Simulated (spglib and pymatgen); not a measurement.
# LiGdS$_{2}$ structure problem

Space group R-3m, hexagonal axes (No. 166); a = b = 3.955 Å, c = 18.506 Å, α = β = 90.00°, γ = 120.00°

```csv
atom,site,symmetry,x,y,z
Li,3b,-3m,0.0000,0.0000,0.5000
Gd,3a,-3m,0.0000,0.0000,0.0000
S,6c,3m,0.0000,0.0000,0.2493
```

Task: Which reflections appear in the electron diffraction pattern down [101]?

Result: one of each Friedel pair, out to 0.89 1/Å (kinematic intensities, thin crystal, no double diffraction; above 0.5 % of the strongest):

```tsv
hkl	g (1/Å)	d (Å)	I (%)
1 -1 -1	0.297	3.368	100
2 -2 -2	0.594	1.684	4.0
1 2 -1	0.774	1.291	21
2 1 -2	0.780	1.282	3.6
030	0.876	1.142	56
3 0 -3	0.891	1.123	15
3 -3 -3	0.891	1.123	15
```

The structure is the DFT-relaxed one (GGA, GGA+U or r2SCAN) of Materials Project entry mp-1222370. (spglib and pymatgen; tolerance 0.01 Å.)
